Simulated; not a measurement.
## BiP (built on the sites of a database entry of YP): relaxing the cell for a phonon run

Aim: bring BiP (built on the sites of a database entry of YP) to small forces and stress, as phonons need.

Main program and level: unnamed code; DFT PBEsol, scalar-relativistic, plane waves, PAW.

Most raw output is cut from this account.

The structure was built from a prototype and need not be the compound's stable phase.

### Step 1. Set-up

The structure is cubic, space group Fm-3m (No. 225). The conventional cell has a = 4.825 Å, b = 4.825 Å, c = 4.825 Å, α = 90.00°, β = 90.00°, γ = 90.00°. Nearest to Bi lie 6 P at 2.41 Å. P has 6 Bi at 2.41 Å nearest. Farther neighbours are not listed.

Structure file:

```cif
data_structure
_symmetry_space_group_name_H-M 'P 1'
_symmetry_Int_Tables_number 1
_cell_length_a 3.4118
_cell_length_b 3.4118
_cell_length_c 3.4118
_cell_angle_alpha 60.000
_cell_angle_beta 60.000
_cell_angle_gamma 60.000
_cell_volume 28.08
loop_
_atom_site_label
_atom_site_type_symbol
_atom_site_fract_x
_atom_site_fract_y
_atom_site_fract_z
_atom_site_occupancy
Bi1 Bi 0.50000 0.50000 0.50000 1
P2 P 0.00000 0.00000 0.00000 1
```

### Step 2. Probe on a coarse mesh

A quick single point on a coarse mesh tells whether the cell has a gap and how far it is from rest, which sets the k mesh and smearing that follow.

The input, input.yaml:

```yaml
crystal:
  lattice:
    - [0.0, 2.41252, 2.41252]
    - [2.41252, 0.0, 2.41252]
    - [2.41252, 2.41252, 0.0]
  atoms:
    - { symbol: Bi, position: [0.5, 0.5, 0.5] }
    - { symbol: P, position: [0.0, 0.0, 0.0] }
kpoints:
  mp_grid: { grid: [6, 6, 6] }
hamiltonian:
  xc: pbesol
scf:
  occupations: { method: gaussian, width: 0.1 }
output:
  forces: true
  stress: true
  eigenvalues: true
```

Command:

```
> dft run input.yaml --threads 4 --pin off --max-ram 7168MiB --backend cpu --events-out ev --progress --plain --runs-dir out
```

It took 0.32 s on 4 threads of Arm Neoverse V2, shared host; peak memory 0.27 GiB.

This step gave:

```yaml
pressure: 127.2 GPa
volume_per_atom: 14.04 Å³
gap_on_the_k_mesh: 0 eV
```

The coarse mesh shows no gap and a pressure of 127.2 GPa.

### Step 3. Rough relaxation

A rough relaxation comes first, because large forces or stress need no tight tolerances yet.

input.yaml: that of step 2 with these lines changed.

```diff
@@ -9,3 +9,3 @@
 kpoints:
-  mp_grid: { grid: [6, 6, 6] }
+  mp_grid: { grid: [8, 8, 8] }
 hamiltonian:
@@ -18 +18,6 @@
   eigenvalues: true
+relax:
+  adjacent_minimum: "off"
+  f_tol: 0.05
+  max_steps: 80
+  cell: { stress_tol: 0.5 }
```

Run time: 3.5 s. Hardware: 4 threads; peak memory 0.33 GiB; 11 s of CPU time.

Step by step:

```tsv
step	energy less that of the first step (eV)	largest force component (eV/Å)	pressure (GPa)	volume (Å³)
1	0.0000	0.0000	126.88	28.08
2	-2.5572	0.0000	69.04	32.39
3	-4.0359	0.0000	34.50	37.12
4	-4.7382	0.0000	11.16	42.29
5	-4.8551	0.0000	1.77	45.31
6	-4.8584	0.0000	-0.06	45.98
7*	-4.9700	0.0000	3.60	45.98
8	-4.9893	0.0000	1.01	47.36
9	-4.9910	0.0000	0.07	47.93
10*	-4.9915	0.0000	0.06	47.93
```

Relaxation steps marked * repeat the geometry before them on a plane-wave basis chosen anew for their cell, so energy and pressure can jump there.

Forces are held to the 48 operations that the run works with; a distortion that breaks them can't arise in this run.

```tsv
cell as run	before	after	change
a (Å)	3.412	4.077	+19.5 %
b (Å)	3.412	4.077	+19.5 %
c (Å)	3.412	4.077	+19.5 %
volume (Å³/atom)	14.04	23.96	+70.7 %
```

Final coordinates:

```
Bi P
1.0
     0.00000    2.88306    2.88306
     2.88306    0.00000    2.88306
     2.88306    2.88306    0.00000
Bi P
1 1
Direct
  0.50000 0.50000 0.50000
  0.00000 0.00000 0.00000
```

Numbers from this step:

| Quantity | Value |
| --- | --- |
| pressure | 0.06134 GPa |
| volume per atom | 23.96 Å³ |

In this step the volume went from 14.04 to 23.96 Å³/atom.

### Step 4. Relaxation

Harmonic phonons are second derivatives at a point where the forces vanish, and they are wanted at zero stress, so atoms and cell are relaxed first.

input.yaml, the sections that differ from step 3:

```yaml
crystal:
  lattice:
    - [0.0, 2.8830626717, 2.8830626717]
    - [2.8830626717, 0.0, 2.8830626717]
    - [2.8830626717, 2.8830626717, 0.0]
  atoms:
    - { symbol: Bi, position: [0.5, 0.5, 0.5] }
    - { symbol: P, position: [0.0, 0.0, 0.0] }
kpoints:
  mp_grid: { grid: [12, 12, 12] }
relax:
  adjacent_minimum: "off"
  f_tol: 0.005
  max_steps: 80
  cell: { stress_tol: 0.05 }
# hamiltonian, scf, output: as in step 3
```

Elapsed: 3 s, on 4 threads; peak memory 0.38 GiB; 10 s of CPU time.

Little changed from the start: no atom moved by 0.005 Å and no cell edge by 0.1 %.

This step gave:

```
pressure        : -2.44e-4 GPa
volume per atom : 24.00 Å³
```

In this step the volume went from 23.96 to 24.00 Å³/atom.

### Step 5. Tight relaxation

Phonons need a cell at rest on their own settings, so the relaxation is repeated with tight tolerances on forces and stress on the k mesh and occupations of the first response run.

input.yaml, the sections that differ from step 4:

```yaml
crystal:
  lattice:
    - [0.0, 2.8846129454, 2.8846129454]
    - [2.8846129454, 0.0, 2.8846129454]
    - [2.8846129454, 2.8846129454, 0.0]
  atoms:
    - { symbol: Bi, position: [0.5, 0.5, 0.5] }
    - { symbol: P, position: [0.0, 0.0, 0.0] }
scf:
  occupations: { method: methfessel_paxton, width: 0.15 }
relax:
  adjacent_minimum: "off"
  f_tol: 0.001
  max_steps: 60
  cell: { stress_tol: 0.01 }
# kpoints, hamiltonian, output: as in step 4
```

It took 1.7 s on 4 threads; peak memory 0.37 GiB; 5.8 s of CPU time.

Little changed from the start: no atom moved by 0.005 Å and no cell edge by 0.1 %.

This step gave:

- pressure: 0.008549 GPa

The forces vanish by symmetry and the pressure is 0.009 GPa, within the tolerances set. The cell now holds 24.00 Å³/atom.

### Step 6. Outcome

| Property | Result |
| --- | --- |
| space group after relaxation (within 0.01 Å) | Fm-3m |
| lattice constant a | 5.769 Å |
| lattice constant b | 5.769 Å |
| lattice constant c | 5.769 Å |
| volume per atom | 24.0 Å³ |

The forces vanish by symmetry and the pressure is 0.009 GPa, within the tolerances set. The cell now holds 24.00 Å³/atom. The relaxation keeps the symmetry of its start, so it says nothing on stability against lower symmetry. Spin-orbit coupling is left out, which can matter for the heavy elements here. The starting cell was built on a prototype and not taken from a measurement, so the phase need not exist.

[Logs are printed without paths, hosts, clocks, repeated set-up lines and the standing remarks that a program may print on its own settings, such as how far it seeks lower states.]

[Hosts, paths, dates, database ids (printed as entryN), source tags and the programs' standing remarks are cut or masked in the printed files.]
